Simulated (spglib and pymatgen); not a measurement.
Simulated powder pattern, Fe Kα, λ = 1.93735 Å (kinematic, ideal powder, no thermal factors, no anomalous dispersion; the 14 strongest lines at most, above 1 %, up to 2θ = 90°):

```tsv
2θ (°)	I/Imax (%)
27.46	11
39.03	100
39.13	98
39.18	99
39.25	97
45.44	47
45.55	51
45.56	49
66.13	21
66.17	22
66.37	22
66.42	43
66.49	21
79.70	20
```

Pick the candidate that matches the pattern.
A) SrHfO3, Imma (No. 74), a = 5.7686 Å, b = 8.1180 Å, c = 5.7927 Å, α = β = γ = 90.00°
B) HoNO4, Aem2 (No. 39), a = 10.0318 Å, b = 5.4567 Å, c = 5.6009 Å, α = β = γ = 90.00°
C) Hf2N2O, P1 (No. 1), a = 8.6529 Å, b = 8.6683 Å, c = 8.6771 Å, α = 109.33°, β = 109.46°, γ = 109.39°
D) Li2HfO3, C2/m (No. 12), a = 9.4934 Å, b = 4.1336 Å, c = 3.1454 Å, α = γ = 90.00°, β = 101.34°

C, Hf2N2O, P1 (No. 1), a = 8.6529 Å, b = 8.6683 Å, c = 8.6771 Å, α = 109.33°, β = 109.46°, γ = 109.39°

Other candidates: Li2HfO3, DFT-relaxed, Materials Project mp-770997; HoNO4, DFT-relaxed, Materials Project mp-1224153; SrHfO3, DFT-relaxed, Materials Project mp-13109.

Structure: Materials Project mp-780075, relaxed with DFT. Analysis: spglib and pymatgen, 0.01 Å.
